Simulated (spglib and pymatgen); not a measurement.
Space group C2/m (No. 12); a = 15.8739 Å, b = 6.3628 Å, c = 7.8866 Å, α = γ = 90.00°, β = 90.57°

```json
[
 {"atom": "Rb", "site": "4i", "symmetry": "m", "x": "0.2446", "y": "0.0000", "z": "0.4689"},
 {"atom": "Na", "site": "4g", "symmetry": "2", "x": "0.0000", "y": "0.2519", "z": "0.0000"},
 {"atom": "Li", "site": "4i", "symmetry": "m", "x": "0.3595", "y": "0.0000", "z": "0.1340"},
 {"atom": "Li", "site": "8j", "symmetry": "1", "x": "0.0694", "y": "0.2541", "z": "0.6265"},
 {"atom": "Li", "site": "8j", "symmetry": "1", "x": "0.1870", "y": "0.2579", "z": "0.1337"},
 {"atom": "Li", "site": "4i", "symmetry": "m", "x": "0.0668", "y": "0.0000", "z": "0.2826"},
 {"atom": "Si", "site": "4i", "symmetry": "m", "x": "0.3540", "y": "0.5000", "z": "0.1404"},
 {"atom": "Si", "site": "4i", "symmetry": "m", "x": "0.0707", "y": "0.5000", "z": "0.2917"},
 {"atom": "O", "site": "8j", "symmetry": "1", "x": "0.3048", "y": "0.2808", "z": "0.1955"},
 {"atom": "O", "site": "8j", "symmetry": "1", "x": "0.0992", "y": "0.2811", "z": "0.3906"},
 {"atom": "O", "site": "4i", "symmetry": "m", "x": "0.1304", "y": "0.0000", "z": "0.0673"},
 {"atom": "O", "site": "4i", "symmetry": "m", "x": "0.0530", "y": "0.0000", "z": "0.7611"},
 {"atom": "O", "site": "4i", "symmetry": "m", "x": "0.4678", "y": "0.0000", "z": "0.2559"},
 {"atom": "O", "site": "4i", "symmetry": "m", "x": "0.1165", "y": "0.5000", "z": "0.1031"}
]
```

Primitive lattice vectors (Å):
```
 7.9369  -3.1814   0.0000
 7.9369   3.1814   0.0000
-0.0789   0.0000   7.8862
```

Task: Give the reciprocal lattice vectors (with 2π) and the volume of the Brillouin zone.

Result: rows in 1/Å:
```
 0.3958  -0.9875   0.0040
 0.3958   0.9875   0.0040
 0.0000   0.0000   0.7967
```

Zone volume 0.6228 Å⁻³.

Task: How many irreducible k-points remain of a Γ-centred 4×4×4 mesh, with time reversal?

Result: 24 of 64.

Coordinates from mp-560653 of the Materials Project (computed, not measured). Analysis: spglib and pymatgen, 0.01 Å.
